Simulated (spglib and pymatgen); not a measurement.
Space group Cmc2₁ (No. 36); a = 6.080 Å, b = 12.392 Å, c = 8.310 Å, α = β = γ = 90.00°

| atom | site | symmetry | x | y | z |
|---|---|---|---|---|---|
| Cs | 4a | m.. | 0.0000 | 0.6065 | 0.4549 |
| Cs | 4a | m.. | 0.0000 | 0.0736 | 0.0894 |
| Li | 4a | m.. | 0.0000 | 0.2079 | 0.6730 |
| Mn | 4a | m.. | 0.0000 | 0.3014 | 0.3921 |
| O | 4a | m.. | 0.0000 | 0.6394 | 0.0809 |
| O | 4a | m.. | 0.0000 | 0.1648 | 0.4390 |
| O | 8b | 1 | 0.2341 | 0.3365 | 0.2893 |

List all atoms of the conventional cell.

32 atoms, in fractional coordinates:

```
atom       x       y       z
----  ------  ------  ------
Cs    0.0000  0.3935  0.9549
Cs    0.0000  0.6065  0.4549
Cs    0.5000  0.1065  0.4549
Cs    0.5000  0.8935  0.9549
Cs    0.0000  0.0736  0.0894
Cs    0.0000  0.9264  0.5894
Cs    0.5000  0.4264  0.5894
Cs    0.5000  0.5736  0.0894
Li    0.0000  0.2079  0.6730
Li    0.0000  0.7921  0.1730
Li    0.5000  0.2921  0.1730
Li    0.5000  0.7079  0.6730
Mn    0.0000  0.3014  0.3921
Mn    0.0000  0.6986  0.8921
Mn    0.5000  0.1986  0.8921
Mn    0.5000  0.8014  0.3921
O     0.0000  0.3606  0.5809
O     0.0000  0.6394  0.0809
O     0.5000  0.1394  0.0809
O     0.5000  0.8606  0.5809
O     0.0000  0.1648  0.4390
O     0.0000  0.8352  0.9390
O     0.5000  0.3352  0.9390
O     0.5000  0.6648  0.4390
O     0.2341  0.3365  0.2893
O     0.2341  0.6635  0.7893
O     0.2659  0.1635  0.7893
O     0.2659  0.8365  0.2893
O     0.7341  0.1635  0.7893
O     0.7341  0.8365  0.2893
O     0.7659  0.3365  0.2893
O     0.7659  0.6635  0.7893
```

The structure is the DFT-relaxed one (GGA, GGA+U or r2SCAN) of Materials Project entry mp-18722. (spglib and pymatgen; tolerance 0.01 Å.)
